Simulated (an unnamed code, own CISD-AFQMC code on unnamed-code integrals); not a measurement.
C2H3N2, SMILES `C[N+]C#N` (lower triplet) (charge 1, multiplicity 3). This triplet lies 0.87 eV below the relaxed singlet at the level B3LYP/cc-pVTZ // B3LYP-D3(BJ)/def2-TZVP (unnamed code).

Cartesian coordinates (Å):
```xyz
7

C     -0.9619     0.1340     0.0111
N      0.4317    -0.0605    -0.0054
C      1.6036    -0.2235    -0.0183
N      2.8453    -0.3963    -0.0329
H     -1.3609    -0.2887     0.9400
H     -1.3945    -0.3751    -0.8575
H     -1.1633     1.2101    -0.0369
```
Charge +1, spin multiplicity 3.

Frozen-core correlation energies in cc-pVDZ at a geometry from B3LYP-D3(BJ)/def2-TZVP, on an HF energy of -186.03988 Ha (<S^2> = 2.34). Wave-function levels are from the unnamed code, the walk from an own CISD-AFQMC code on the unnamed code integrals (time step 0.005/Ha, trial state from CCSD amplitudes, largest double 0.06).

| level | correlation energy (mHa) |
|---|---|
| MP2 | -475.9 |
| CCSD | -537.0 |
| CCSD(T) | -557.1 |

Q: What correlation energy does phaseless AFQMC give, and where does it lie among these levels?

A: -559.6 ± 0.4 mHa (one standard error). AFQMC minus each level: MP2 -83.7 mHa, CCSD -22.6 mHa, CCSD(T) -2.6 mHa. The trial state is poor here (a large double or spin contamination), so the constraint can bias the walk beyond its error bar.
